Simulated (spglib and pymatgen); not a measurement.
Simulated powder pattern, Cu Kα, λ = 1.54184 Å (kinematic, ideal powder, no thermal factors, no anomalous dispersion; the 14 strongest lines at most, above 1 %, up to 2θ = 90°):

| 2θ (°) | I/Imax (%) |
|---|---|
| 34.97 | 25 |
| 35.34 | 44 |
| 38.06 | 94 |
| 38.18 | 42 |
| 41.24 | 47 |
| 41.57 | 100 |
| 42.21 | 73 |
| 42.64 | 36 |
| 43.14 | 18 |
| 64.76 | 18 |
| 65.40 | 17 |
| 67.22 | 22 |
| 70.41 | 28 |
| 74.76 | 23 |

Task: Which structure gives this pattern?
A. ZrAlFe4, F-43m (No. 216), a = b = c = 6.8677 Å, α = β = γ = 90.00°
B. ZrVFe, Amm2 (No. 38), a = 8.3883 Å, b = 5.1323 Å, c = 8.7673 Å, α = β = γ = 90.00°
C. Zr2V3Fe, R-3m, hexagonal axes (No. 166), a = b = 5.2661 Å, c = 12.1112 Å, α = β = 90.00°, γ = 120.00°
D. Zr2VRe3, P6₃/mmc (No. 194), a = b = 5.3016 Å, c = 8.4810 Å, α = β = 90.00°, γ = 120.00°

Result: B, ZrVFe, Amm2 (No. 38), a = 8.3883 Å, b = 5.1323 Å, c = 8.7673 Å, α = β = γ = 90.00°

Other candidates: Zr2VRe3, DFT-relaxed, Materials Project mp-1215627; Zr2V3Fe, DFT-relaxed, Materials Project mp-1215479; ZrAlFe4, DFT-relaxed, Materials Project mp-1215319.

Structure: Materials Project mp-1215261, relaxed with DFT. By spglib and pymatgen, symprec 0.01 Å.
